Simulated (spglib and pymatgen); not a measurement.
**K$_{2}$GeSe$_{3}$ structure problem**

```cif
data_Ge2K4Se6
_chemical_formula_sum 'K4 Ge2 Se6'
_space_group_name_H-M_alt 'P-1'
_space_group_IT_number 2
_space_group_name_Hall '-P 1'
_cell_length_a 6.87888
_cell_length_b 7.43230
_cell_length_c 8.64447
_cell_angle_alpha 75.338
_cell_angle_beta 73.243
_cell_angle_gamma 66.825
loop_
_atom_site_label
_atom_site_type_symbol
_atom_site_symmetry_multiplicity
_atom_site_Wyckoff_symbol
_atom_site_fract_x
_atom_site_fract_y
_atom_site_fract_z
_atom_site_occupancy
K1 K 2 i 0.61142 0.20246 0.10970 1
K2 K 2 i 0.15261 0.46280 0.68033 1
Ge1 Ge 2 i 0.13981 0.94153 0.31629 1
Se1 Se 2 i 0.33550 0.61557 0.28428 1
Se2 Se 2 i 0.13370 0.18441 0.08871 1
Se3 Se 2 i 0.22379 0.03619 0.53492 1
```

Task: Treat the ions as point charges K +1, Ge +4, Se -2: what are the Madelung potentials and the lattice sum per formula unit?

Result: Ewald energy -126.62 eV per K2GeSe3 (-12217 kJ/mol). Potentials: K (2i at 0.611, 0.202, 0.110) -8.81 V, K (2i at 0.153, 0.463, 0.680) -8.56 V, Ge (2i) -30.44 V, Se (2i at 0.335, 0.616, 0.284) 17.77 V, Se (2i at 0.134, 0.184, 0.089) 17.90 V, Se (2i at 0.224, 0.036, 0.535) 21.37 V (zero of potential: the cell average). This is the point-charge term alone, without repulsion, polarisation or covalency.

Structure: Materials Project mp-9692, relaxed with DFT. Analysis: spglib and pymatgen, 0.01 Å.
